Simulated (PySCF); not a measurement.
Gas-phase reaction: Ge₃H₈ + 2 C₃H₆ (propylene) ⇌ 3 GeH₄ + 2 C₃H₄ (allene)

Computed with PySCF and rigid-rotor harmonic-oscillator thermochemistry at 1 bar. † marks an energy on the PBE0/def2-TZVP geometry and frequencies; other levels use their own. 6-31G* has spherical d functions here. All species are closed-shell singlets. B3LYP is the form with VWN-RPA correlation. Ge: all electrons, no relativistic terms. The harmonic model lacks anharmonicity and excited electronic states, which grow with temperature; levels with a mode under 35 cm⁻¹ are left out. Internal rotation in Ge₃H₈, C₃H₆ (propylene) is treated as a harmonic vibration of one conformer, which makes the entropy rough.

```csv
level,"ΔE electronic, kJ","ΔH°(298 K), kJ","ΔS°(298 K), J/K","ΔG°(2500 K), kJ"
B3LYP/6-31G*,411,357,218,-154
BLYP/def2-TZVP†,344,291,221,-226
HF/6-31G*,414,357,223,-166
HF/def2-TZVP†,379,326,221,-191
M06-2X/def2-TZVP†,421,369,221,-148
PBE/def2-TZVP†,407,355,221,-162
PBE0/def2-QZVP†,435,382,221,-135
PBE0/def2-SVP†,446,393,221,-124
r2SCAN/def2-TZVP†,418,366,221,-151
ωB97X-V/def2-TZVP†,434,381,221,-136
```
ΔH° is lowest at BLYP/def2-TZVP† and highest at PBE0/def2-SVP†. No reference value is set beside these.
